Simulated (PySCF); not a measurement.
SMILES [Si](C)(C)(OB(O)O)C, singlet (GFN2-xTB optimised geometry):

```
19

B     -1.704    -0.006     0.000
O     -2.377    -1.201     0.001
H     -3.333    -1.155     0.004
O     -2.337     1.201     0.000
H     -3.293     1.188     0.002
O     -0.371    -0.006     0.000
Si     0.904    -1.034    -0.012
C      0.923    -2.017    -1.648
C      2.407     0.126     0.123
C      0.805    -2.227     1.474
H      1.780    -2.680    -1.710
H      0.960    -1.351    -2.505
H      0.027    -2.623    -1.744
H      2.443     0.828    -0.704
H      3.333    -0.440     0.115
H      2.383     0.707     1.040
H     -0.109    -2.813     1.433
H      0.801    -1.684     2.415
H      1.642    -2.918     1.498
```

Calculation: PBE0/def2-SVP (PySCF 2.14.0).

Task: What are the frontier orbital energies and the dipole moment?

Result: HOMO-2 -9.04 eV, HOMO-1 -7.94 eV, HOMO -7.92 eV, LUMO 1.01 eV, LUMO+1 1.92 eV; dipole moment 2.56 D.

On the same geometry PBE/def2-SVP run with PySCF gives HOMO-2 -7.19 eV, HOMO-1 -6.52 eV, HOMO -6.49 eV, LUMO 0.07 eV, LUMO+1 1.09 eV; dipole moment 2.51 D.

Meta-Löwdin charges at PBE0/def2-SVP: B1 0.53, O2 -0.51, H3 0.32, O4 -0.50, H5 0.32, O6 -0.59, Si7 1.10, C8 -0.57, C9 -0.56, C10 -0.57, H11 0.11, H12 0.11, H13 0.12, H14 0.12, H15 0.11, H16 0.12, H17 0.12, H18 0.11, H19 0.11.
